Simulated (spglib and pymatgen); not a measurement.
```cif
data_Mn2Mo2O12Sr4
_chemical_formula_sum 'Sr4 Mn2 Mo2 O12'
_space_group_name_H-M_alt 'P21/c'
_space_group_IT_number 14
_space_group_name_Hall '-P 2ybc'
_cell_length_a 5.73340
_cell_length_b 5.76263
_cell_length_c 9.91162
_cell_angle_alpha 90.000
_cell_angle_beta 125.208
_cell_angle_gamma 90.000
loop_
_atom_site_label
_atom_site_type_symbol
_atom_site_symmetry_multiplicity
_atom_site_Wyckoff_symbol
_atom_site_fract_x
_atom_site_fract_y
_atom_site_fract_z
_atom_site_occupancy
Sr1 Sr 4 e 0.24490 0.03110 0.25050 1
Mn1 Mn 2 b 0.50000 0.50000 0.50000 1
Mo1 Mo 2 c 0.00000 0.00000 0.50000 1
O1 O 4 e 0.76630 0.29630 0.03480 1
O2 O 4 e 0.30440 0.48460 0.23600 1
O3 O 4 e 0.16370 0.27020 0.46290 1
```

Question: List the strongest reflections for Cu Kα radiation (λ = 1.54184 Å).

Answer: Simulated powder pattern, Cu Kα, λ = 1.54184 Å (kinematic, ideal powder, no thermal factors, no anomalous dispersion; the 30 strongest lines at most, above 1 %, up to 2θ = 90°):

| 2θ (°) | I/Imax (%) | hkl |
|---|---|---|
| 18.90 | 6.9 | (011) |
| 18.94 | 4.4 | (100) |
| 31.04 | 33 | (020) |
| 31.15 | 67 | (111) |
| 31.20 | 100 | (-1 1 3)+(-2 0 2) |
| 36.75 | 2.9 | (-2 1 3) |
| 36.77 | 2.5 | (102)+(013) |
| 38.34 | 3.9 | (022) |
| 44.59 | 42 | (-2 2 2) |
| 44.76 | 22 | (004) |
| 55.29 | 11 | (131) |
| 55.32 | 12 | (-1 3 3) |
| 55.46 | 15 | (-3 1 1) |
| 55.47 | 14 | (024) |
| 55.50 | 7.9 | (202) |
| 55.56 | 16 | (-3 1 5) |
| 55.64 | 6.5 | (-2 0 6) |
| 64.70 | 5.0 | (040) |
| 64.97 | 11 | (222) |
| 65.07 | 5.6 | (-4 0 4) |
| 65.09 | 11 | (-2 2 6) |
| 73.58 | 4.3 | (-2 4 2) |
| 73.70 | 4.8 | (-3 3 1) |
| 73.79 | 4.7 | (-3 3 5) |
| 73.84 | 4.9 | (-4 2 4) |
| 73.96 | 5.6 | (115) |
| 74.05 | 5.7 | (-1 1 7) |
| 82.11 | 4.6 | (044) |
| 82.34 | 2.7 | (400) |
| 82.56 | 2.7 | (-4 0 8) |

Structure: Materials Project mp-555929, relaxed with DFT. (spglib and pymatgen; tolerance 0.01 Å.)
